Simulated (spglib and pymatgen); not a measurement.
KGeCl3 in R3c

Space group R3c, hexagonal axes (No. 161); a = b = 7.723 Å, c = 18.211 Å, α = β = 90.00°, γ = 120.00°

| atom | site | symmetry | x | y | z |
|---|---|---|---|---|---|
| K | 6a | 3. | 0.0000 | 0.0000 | 0.2771 |
| Ge | 6a | 3. | 0.0000 | 0.0000 | 0.4911 |
| Cl | 18b | 1 | 0.0999 | 0.3892 | 0.0868 |

**Question.** Decompose the zone-centre vibrations into irreducible representations and say which are IR or Raman active.

**Answer.** Point group 3m, 10 atoms in the primitive cell, 30 modes. Γ = 5A1 + 5A2 + 10E. Acoustic: A1 + E. IR active: 4A1 + 9E. Raman active: 4A1 + 9E. Silent: 5A2. (Labels as in phonopy's character tables, standard setting.)

Coordinates from mp-998613 of the Materials Project (computed, not measured). Worked out with spglib and pymatgen to 0.01 Å.
